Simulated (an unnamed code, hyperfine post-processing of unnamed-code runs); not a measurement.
# Fermi-contact shifts in Li2VP2HO8, part 2 of 2

Wanted: contact shifts and dipolar anisotropies of 7Li, 31P and 1H in paramagnetic Li2VP2HO8 at 320 K.

DFT, PBEsol+U, plane-wave PAW, default files, collinear spin, scalar-relativistic.

So far. Step 2 (Saturated spin state): Spin density in the bc plane at fractional x = 0.098, with atoms of P and O and Li within 0.2 Å of it.

## Step 3: One ion reversed at a time

Above the ordering point the moments are not free: their couplings set the Weiss constant, which scales every shift. Reversing one ion measures these couplings, and shows at once how much of each shift that ion sends.

input.yaml

```yaml
crystal:
  lattice:
    - [4.8637938129, 0.0, 0.0]
    - [0.0, 8.162559032, 0.0]
    - [-1.8431648033, 0.0, 7.3939535394]
  atoms:
    - { symbol: V, position: [0.7512630453, 7.58291e-05, 0.2462785049], spin: -1.6 }
    - { symbol: V, position: [0.2487369547, 0.5000758291, 0.7537214951], spin: 1.6 }
    - { symbol: P, position: [0.619297532, 0.6510714794, 0.4867029415] }
    - { symbol: P, position: [0.380702468, 0.1510714794, 0.5132970585] }
    - { symbol: P, position: [0.1212604639, 0.852216648, 0.9813407241] }
    - { symbol: P, position: [0.8787395361, 0.352216648, 0.0186592759] }
    - { symbol: O, position: [0.6296749094, 0.4606055563, 0.9132972135] }
    - { symbol: O, position: [0.3703250906, 0.9606055563, 0.0867027865] }
    - { symbol: O, position: [0.4889959832, 0.5597241641, 0.3024201772] }
    - { symbol: O, position: [0.5110040168, 0.0597241641, 0.6975798228] }
    - { symbol: O, position: [0.6039748369, 0.1698347156, 0.4006740695] }
    - { symbol: O, position: [0.3960251631, 0.6698347156, 0.5993259305] }
    - { symbol: O, position: [0.7322600162, 0.8158821007, 0.4372360405] }
    - { symbol: O, position: [0.2677399838, 0.3158821007, 0.5627639595] }
    - { symbol: O, position: [0.9929515486, 0.9422260341, 0.8019212439] }
    - { symbol: O, position: [0.0070484514, 0.4422260341, 0.1980787561] }
    - { symbol: O, position: [0.0977346775, 0.3322241932, 0.9004023835] }
    - { symbol: O, position: [0.9022653225, 0.8322241932, 0.0995976165] }
    - { symbol: O, position: [0.2367579499, 0.6840342401, 0.9403985768] }
    - { symbol: O, position: [0.7632420501, 0.1840342401, 0.0596014232] }
    - { symbol: O, position: [0.1336201993, 0.0405281439, 0.4142212469] }
    - { symbol: O, position: [0.8663798007, 0.5405281439, 0.5857787531] }
    - { symbol: Li, position: [0.6419379898, 0.6396280219, 0.0913329504] }
    - { symbol: Li, position: [0.3580620102, 0.1396280219, 0.9086670496] }
    - { symbol: Li, position: [0.129067911, 0.8619237439, 0.5934026088] }
    - { symbol: Li, position: [0.870932089, 0.3619237439, 0.4065973912] }
    - { symbol: H, position: [0.7233011, 0.0099496298, 0.7383089524] }
    - { symbol: H, position: [0.2766989, 0.5099496298, 0.2616910476] }
magnetization:
  spin_polarized: true
kpoints:
  mp_grid: { grid: [5, 3, 3] }
scf:
  lower_state_search: "off"
  occupations: { method: fermi_dirac, width: 0.02 }
hamiltonian:
  xc: pbesol
  hubbard: [{ species: V, l: d, u_eff: 3.25 }]
output:
  efg:
    contact_densities: true
    quadrupole_moments_barn: { V: -0.052, O: -0.02558, Li: -0.0401, H: 0.00285783 }
  forces: false
```

The run is started by

```console
$ dft run input.yaml --threads 4 --pin off --max-ram 16384MiB --backend cpu --events-out ev --progress --plain --runs-dir out
```

Output:

```text
[a pick of lines, long numbers rounded; other set-up, energy and force rows are left out]
[...]
atom   1  V  V_zz =    -7.363995   η = 0.3206   by run symmetry: allowed   C_q = +9.2592 MHz
[...]
atom   2  V  V_zz =    -7.364004   η = 0.3206   by run symmetry: allowed   C_q = +9.2592 MHz
[...]
atom   3  P  V_zz =    +1.821016   η = 0.9250   by run symmetry: allowed
[...]
atom   4  P  V_zz =    +1.821014   η = 0.9250   by run symmetry: allowed
[...]
atom   5  P  V_zz =    +1.225224   η = 0.1878   by run symmetry: allowed
[...]
atom   6  P  V_zz =    +1.225220   η = 0.1878   by run symmetry: allowed
[...]
atom   7  O  V_zz =    +9.977629   η = 0.1381   by run symmetry: allowed   C_q = -6.1714 MHz
[...]
atom   8  O  V_zz =    +9.977618   η = 0.1381   by run symmetry: allowed   C_q = -6.1714 MHz
[...]
atom   9  O  V_zz =   +10.884496   η = 0.6204   by run symmetry: allowed   C_q = -6.7323 MHz
[...]
atom  14  O  V_zz =   +10.119060   η = 0.1354   by run symmetry: allowed   C_q = -6.2589 MHz
[...]
atom  19  O  V_zz =   +10.097415   η = 0.1842   by run symmetry: allowed   C_q = -6.2455 MHz
[...]
atom  20  O  V_zz =   +10.097405   η = 0.1842   by run symmetry: allowed   C_q = -6.2455 MHz
[...]
atom  21  O  V_zz =    +9.928374   η = 0.1632   by run symmetry: allowed   C_q = -6.1409 MHz
[...]
atom  22  O  V_zz =    +9.928385   η = 0.1632   by run symmetry: allowed   C_q = -6.1409 MHz
[...]
atom  23  Li V_zz =    -0.093867   η = 0.4645   by run symmetry: allowed   C_q = +0.0910 MHz
[...]
atom  24  Li V_zz =    -0.093867   η = 0.4645   by run symmetry: allowed   C_q = +0.0910 MHz
[...]
atom  25  Li V_zz =    -0.106013   η = 0.9398   by run symmetry: allowed   C_q = +0.1028 MHz
[...]
atom  26  Li V_zz =    -0.106013   η = 0.9398   by run symmetry: allowed   C_q = +0.1028 MHz
[...]
atom  27  H  V_zz =    +1.284442   η = 0.1866   by run symmetry: allowed   C_q = +0.0888 MHz
[...]
atom  28  H  V_zz =    +1.284442   η = 0.1866   by run symmetry: allowed   C_q = +0.0888 MHz
[...]
Occupation matrices written to <dir>
```

Elapsed: 80 s, on 4 threads of Intel Xeon Platinum 8488C (Sapphire Rapids), shared host; peak memory 2 GiB.

The parallel state has -18565.6480 eV at zero smearing. Each flip reverses one ion with all its periodic images. It gives an energy and, by half the change of the contact field, the share of that set of ions in each shift at 320 K (ppm; atoms of one site can get unlike shares):

| atom reversed | energy (eV) | change (meV) | Li(1) | Li(2) | P(1) | P(2) | H | O(1) | O(2) |
| --- | --- | --- | --- | --- | --- | --- | --- | --- | --- |
| V1 | -18565.6435 | 4.6 | 14 / 170 | 9.2 / 128 | 573 / 3040 | 684 / 3230 | -3.1 / 12 | -2830 / 23 | 56 / 146 |

In mean-field theory Θ = ΔE (S + 1) / (6 S k_B): Θ = 18 K. Couplings between an ion and its own images are missing, and in this cell images lie no farther than 1.2 times the shortest distance between magnetic ions, so couplings that may matter are lost and this Θ is not relied on. Θ = 0 is used for the shifts.

## Step 4: Cost against result

Spin transfer to the ligands hangs on how far the functional delocalises the open shell, so other levels show how much the fields depend on it.

Contact fields (T) with all moments parallel; times on 4 threads of Intel Xeon Platinum 8488C (Sapphire Rapids), shared host.

| level | moment (μB) | time | Li(1) | Li(2) | P(1) | P(2) | H | O(1) |
| --- | --- | --- | --- | --- | --- | --- | --- | --- |
| PBEsol +U V 3.25 eV | 4.00 | 57 s | 0.0658 | 0.0490 | 1.29 | 1.40 | 0.00309 | -1.00 |
| LDA +U V 2 eV | 4.00 | 42 s | 0.0757 | 0.0567 | 1.47 | 1.58 | 0.00350 | -1.06 |
| PBEsol | 4.00 | 30 s | 0.0769 | 0.0569 | 1.98 | 2.10 | 0.00669 | -0.781 |

## Step 5: Shifts at temperature

The shift is δ = B · g μB (S + 1) / (3 k_B (T − Θ)) with g = 2; at 320 K and Θ = 0 K one tesla gives 2799 ppm. The anisotropy is a sum over point dipoles on the V ions, scaled alike; on atoms bound to V, spin in their own p shell adds an anisotropy that this leaves out.

| site | nucleus | δ_iso (ppm) | with the calculated Θ | reduced anisotropy (ppm) | asymmetry |
| --- | --- | --- | --- | --- | --- |
| Li(1) | 7Li | 184 | 195 | 450 | 0.21 |
| Li(2) | 7Li | 137 | 145 | 446 | 0.21 |
| P(1) | 31P | 3610 | 3820 | -303 | 0.90 |
| P(2) | 31P | 3910 | 4140 | -306 | 0.90 |
| H | 1H | 8.6 | 9.2 | 189 | 0.56 |
| O(1) | 17O | -2810 | -2970 | 1280 | 0.13 |
| O(2) | 17O | 202 | 214 | -123 | 0.83 |
| O(3) | 17O | -902 | -955 | 1190 | 0.16 |
| O(4) | 17O | -2400 | -2540 | 1150 | 0.13 |
| O(5) | 17O | 233 | 247 | -122 | 0.81 |
| O(6) | 17O | -980 | -1040 | 1260 | 0.16 |
| O(7) | 17O | -2530 | -2680 | 1210 | 0.13 |
| O(8) | 17O | -2390 | -2530 | 1210 | 0.15 |

The reduced anisotropy is δ_zz − δ_iso, with zz the principal value farthest from δ_iso. The Weiss constant adds its own doubt: exchange couplings from semilocal functionals with a U can miss even their sign, and a Θ lower by 100 K would lower every shift by 24 %.

7Li MAS at 7.05 T (116.7 MHz), 20 kHz, 320 K; contact and dipolar shift alone, no orbital or quadrupolar part; lines under 1.5 % of the strongest are left out. Lines of the NMR spectrum (strongest = 100):

| position (ppm) | label | intensity |
| --- | --- | --- |
| -377.1 | Li(2) -3 | 1.7 |
| -330.1 | Li(1) -3 | 1.8 |
| -205.6 | Li(2) -2 | 12 |
| -158.7 | Li(1) -2 | 12 |
| -34.2 | Li(2) -1 | 84 |
| 12.7 | Li(1) -1 | 85 |
| 137.2 | Li(2) centre | 100 |
| 184.2 | Li(1) centre | 98 |
| 308.6 | Li(2) +1 | 37 |
| 355.6 | Li(1) +1 | 37 |
| 480.1 | Li(2) +2 | 27 |
| 527.0 | Li(1) +2 | 28 |
| 651.5 | Li(2) +3 | 5.3 |
| 698.5 | Li(1) +3 | 5.5 |

31P MAS at 7.05 T (121.6 MHz), 20 kHz, 320 K; contact and dipolar shift alone, no orbital or quadrupolar part; lines under 1.5 % of the strongest are left out. Lines of the NMR spectrum (strongest = 100):

| position (ppm) | label | intensity |
| --- | --- | --- |
| 3285.1 | P(1) -2 | 8.7 |
| 3449.6 | P(1) -1 | 33 |
| 3582.0 | P(2) -2 | 8.9 |
| 3614.0 | P(1) centre | 100 |
| 3746.5 | P(2) -1 | 34 |
| 3778.4 | P(1) +1 | 36 |
| 3910.9 | P(2) centre | 98 |
| 3942.9 | P(1) +2 | 7.5 |
| 4075.4 | P(2) +1 | 37 |
| 4239.8 | P(2) +2 | 7.7 |

## Step 6: Summary of results

* spin of V: 1.00
* Weiss constant, mean field (rough, not used): 18 K
* 7Li contact shift at 320 K, Θ = 0 K: 184, 137 ppm
* 31P contact shift at 320 K, Θ = 0 K: 3610, 3910 ppm
* 1H contact shift at 320 K, Θ = 0 K: 8.6 ppm
* 17O contact shift at 320 K, Θ = 0 K: -2810, 202, -902, -2400, 233, -980, -2530, -2390 ppm

In words: At 320 K the V moments shift 7Li on Li(1) by 184 ppm, 7Li on Li(2) by 137 ppm, 31P on P(1) by 3610 ppm, 31P on P(2) by 3910 ppm, 1H on H by 8.6 ppm and 17O on O(1) by -2810 ppm, scaled with a pure Curie law. No measured Weiss constant is at hand, and the one from single flips is too rough to scale with, so the shifts are given for a pure Curie law; each 30 K of Θ would move them by about 9 %. The calculated Θ of 18 K would multiply them by 1.06. Over the levels shown that keep the moment, the field at Li(1) runs from 0.0658 T (PBEsol +U V 3.25 eV) to 0.0769 T (PBEsol). 1 further run of this session (trial settings, or flips that did not finish) is not shown. All this holds only well above the ordering temperature and the strongest exchange, neither of which is computed. The orbital (chemical) shift and the pseudocontact shift from g anisotropy are not included. The moment is taken as spin only; V in this state can carry an orbital part, which tends to lower the real effective moment. For anions bound to the magnetic ion the point-dipole anisotropy lacks the spin in their own p orbitals, and their lines are broad and relax fast. On O(3) and O(6) total and valence fields differ by over a quarter of the total (by up to 0.50 times the total); that core part hangs on the functional and on the program's treatment of the cores, and where it exceeds the total neither size nor sign of the shift is settled. The dipole sum is for a spherical crystallite; bulk susceptibility, which broadens real lines, and quadrupolar couplings are left out.

[Logs are printed without paths, hosts, clocks, repeated set-up lines and the standing remarks that a program may print on its own settings, such as how far it seeks lower states.]

[Hosts, paths, dates, database ids (printed as entryN), source tags and the programs' standing remarks are cut or masked in the printed files.]
